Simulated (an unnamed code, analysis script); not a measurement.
# Integrating the holding field of a free-standing square Ti monolayer, spacing 2.904 Å

For a free-standing square Ti monolayer, spacing 2.904 Å, rebuild E(M) from the holding fields alone, and find where a free run should settle.

Main program and level: unnamed code; LDA, PAW set soft_1 (files made for PBE).

## (1) The structure

The cell holds 1 atom: 1 Ti. Cell: a = 2.904 Å, b = 2.904 Å, c = 14.000 Å, α = 90.0°, β = 90.0°, γ = 90.0°. An idealised lattice of chosen spacing, in vacuum. Vacuum lies along c.

As a file:

```cif
data_structure
_symmetry_space_group_name_H-M 'P 1'
_symmetry_Int_Tables_number 1
_cell_length_a 2.9040
_cell_length_b 2.9040
_cell_length_c 14.0000
_cell_angle_alpha 90.000
_cell_angle_beta 90.000
_cell_angle_gamma 90.000
_cell_volume 118.07
loop_
_atom_site_label
_atom_site_type_symbol
_atom_site_fract_x
_atom_site_fract_y
_atom_site_fract_z
_atom_site_occupancy
Ti1 Ti 0.00000 0.00000 0.50000 1
```

## (2) One of the runs

The input, input.yaml:

```yaml
crystal:
  lattice:
    - [2.904, 0.0, 0.0]
    - [0.0, 2.904, 0.0]
    - [0.0, 0.0, 14.0]
  atoms:
    - { symbol: Ti, position: [0.0, 0.0, 0.5], spin: 0.278 }
magnetization:
  spin_polarized: true
  initial_magnetization: 0.278
  spin_locking: { lock_magnetization: hard }
kpoints:
  mp_grid: { grid: [19, 19, 1] }
hamiltonian:
  xc: lda
  pseudopotentials: { kind: paw, paw: { folder: soft_1 }, xc_functional: pbe }
scf:
  occupations: { method: fermi_dirac, width: 0.1 }
  max_iter: 120
  convergence: { dr2_threshold: 1.0e-08 }
  lower_state_search: "off"
basis:
  ecutwfc: 420.0
```

Launch:

```console
dft run input.yaml --threads 1 --pin off --max-ram 2560MiB --backend cpu --events-out ev --progress --plain --runs-dir out
```

Numbers of over 12 decimals in the logs are rounded to 6 here.

Output:

```text
Engine: dft, aarch64-unknown-linux-gnu
Pseudopotentials: kind: paw
Pseudopotential: Ti, paw, valence charge 12, recommended cutoff 420 eV (normal), soft_1/Ti.paw
Functional definition: SPW92
  exchange = slater_x
  correlation = pw_c
Crystal: 1 atoms, lattice volume = 118.065 Å³
Basis set: ecut = 420 eV, 2291 PW (Γ)
[...]
E_nonlocal   = 66.367475
  E_hartree    = 1734.754479
  E_xc         = -111.011780
  E_vxc        = -139.660131  (∫ρ·V_xc dr)
  E_paw        = -994.210721  (= ΣΔE_a)
  E_vpaw       = -175.259910  (= ΣTr[D̂ρ^β])
  E_aug_tail   = -0.000084  (compensation charges beyond the density's cutoff)
  E_ewald      = 409.928675
  E_core_change = 0.325951  (= ΣΔE_core)
  E_smearing   = -0.140271  (= −TS)
  E_closure    = -0.000000  (closes the sum)
  Σ components = -2447.412044   (vs F -2447.412044, Δ=0.00e0)
[key lines of the parts left out:]
SCF converged after 11 iterations
Magnetization: 0.2780 μB (6.1390 up, 5.8610 down)
Free energy (F): -2447.412044 eV
Fermi energy:    -1.400181 (↑ -1.419200, ↓ -1.381162) eV
```

The job ended after 6.8 s (1 thread of Arm Neoverse V2, shared host; peak memory 0.38 GiB).

## (3) The table

The runs differ in the fixed total moment M alone. Energies count from a run without spin. The field is B = (E_F↑ − E_F↓)/2μB.

| M (μB a cell) | E (meV a cell) | B (T) |
| --- | --- | --- |
| 0.278 | -2.68 | -329 |
| 0.556 | ? | -611 |
| 0.833 | -21.86 | -811 |
| 1.111 | -35.85 | -909 |
| 1.389 | -50.49 | -891 |
| 1.667 | -63.72 | -720 |
| 1.944 | -72.04 | -243 |
| 2.222 | -67.61 | 954 |
| 2.5 | -38.35 | 2669 |

Wanted: E at M = 0.556 μB.

## (4) The relation

Moving δN electrons from the down to the up channel costs (E_F↑ − E_F↓) δN and raises M by 2 μB δN, so dE/dM = (E_F↑ − E_F↓)/2μB = B, and one tesla is 0.05788 meV per μB. Between neighbours the trapezoid rule gives ΔE ≈ ½ (B₁ + B₂) ΔM × 0.05788:

| from M | to M | ΔE by the rule (meV) | ΔE of the runs (meV) |
| --- | --- | --- | --- |
| 0.278 | 0.556 | -7.56 | ? |
| 0.556 | 0.833 | -11.41 | ? |
| 0.833 | 1.111 | -13.84 | -13.99 |
| 1.111 | 1.389 | -14.48 | -14.65 |
| 1.389 | 1.667 | -12.96 | -13.23 |
| 1.667 | 1.944 | -7.72 | -8.32 |
| 1.944 | 2.222 | 5.72 | 4.43 |
| 2.222 | 2.5 | 29.15 | 29.26 |

So E(0.556) ≈ -2.68 + ½ × (-329 + -611) × 0.278 × 0.05788 = -10.24 meV.

## (5) Where the field vanishes

B changes sign from negative to positive between 1.944 and 2.222 μB, a minimum of E. Linear interpolation puts B = 0 at M = 1.944 + 243 × 0.278 / 1197 = 2.00 μB.

## (6) Summary of results

| Property | Result |
| --- | --- |
| predicted energy | -10.2 meV |
| computed energy | -10.3 meV |
| moment at B = 0, by hand and by a free run | 2.00 and 2.02 μB |

What this shows: The rule predicts -10.24 meV, and the run gave -10.33 meV; the trapezoid rule takes B as linear between the points. A free run settled at 2.02 μB, against 2.00 μB by hand. Only parallel starts were used; spin–orbit coupling and spin fluctuations are left out. Energies are free energies at a smearing of 0.1 eV, and with partly filled levels differences shift, at times strongly, as the smearing goes to zero. The cell was taken as built, with atoms unrelaxed. In doubt: the program's search for lower states was switched off, so a lower magnetic state than those reached may exist.

[Logs and program files are shortened in this print: banners, set-up blocks, solver, clock and traceback lines can be left out without a mark of their own.]

[Logs are printed without paths, hosts, clocks, repeated set-up lines and the standing remarks that a program may print on its own settings, such as how far it seeks lower states.]

[Hosts, paths, dates, database ids (printed as entryN), source tags and the programs' standing remarks are cut or masked in the printed files.]
